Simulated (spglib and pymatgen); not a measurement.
```cif
data_Ni4Ta2
_chemical_formula_sum 'Ta2 Ni4'
_space_group_name_H-M_alt 'I4/mmm'
_space_group_IT_number 139
_space_group_name_Hall '-I 4 2'
_cell_length_a 3.14717
_cell_length_b 3.14717
_cell_length_c 7.82553
_cell_angle_alpha 90.000
_cell_angle_beta 90.000
_cell_angle_gamma 90.000
loop_
_atom_site_label
_atom_site_type_symbol
_atom_site_symmetry_multiplicity
_atom_site_Wyckoff_symbol
_atom_site_fract_x
_atom_site_fract_y
_atom_site_fract_z
_atom_site_occupancy
Ta1 Ta 2 a 0.00000 0.00000 0.00000 1
Ni1 Ni 4 e 0.00000 0.00000 0.33350 1
```

**Question.** List the strongest reflections for Mo Kα radiation (λ = 0.71073 Å).

**Answer.** Simulated powder pattern, Mo Kα, λ = 0.71073 Å (kinematic, ideal powder, no thermal factors, no anomalous dispersion; the 30 strongest lines at most, above 1 %, up to 2θ = 45°):

| 2θ (°) | I/Imax (%) | hkl |
|---|---|---|
| 10.42 | 18 | (002) |
| 13.98 | 36 | (101) |
| 18.38 | 66 | (110) |
| 20.38 | 100 | (103) |
| 20.93 | 3.4 | (004) |
| 21.17 | 13 | (112) |
| 26.10 | 25 | (200) |
| 27.99 | 6.3 | (114) |
| 28.18 | 6.2 | (202) |
| 29.38 | 5.6 | (105) |
| 29.73 | 11 | (211) |
| 31.62 | 6.7 | (006) |
| 33.34 | 45 | (213) |
| 33.69 | 3.7 | (204) |
| 36.82 | 16 | (116) |
| 37.25 | 7.7 | (220) |
| 38.78 | 2.5 | (222) |
| 39.43 | 2.3 | (107) |
| 39.70 | 4.6 | (215) |
| 39.97 | 2.2 | (301) |
| 41.45 | 11 | (206) |
| 41.84 | 10 | (310) |
| 42.83 | 9.4 | (303) |
| 43.11 | 1.8 | (224) |
| 43.24 | 3.5 | (312) |

Structure: Materials Project mp-1157, relaxed with DFT. (spglib and pymatgen; tolerance 0.01 Å.)
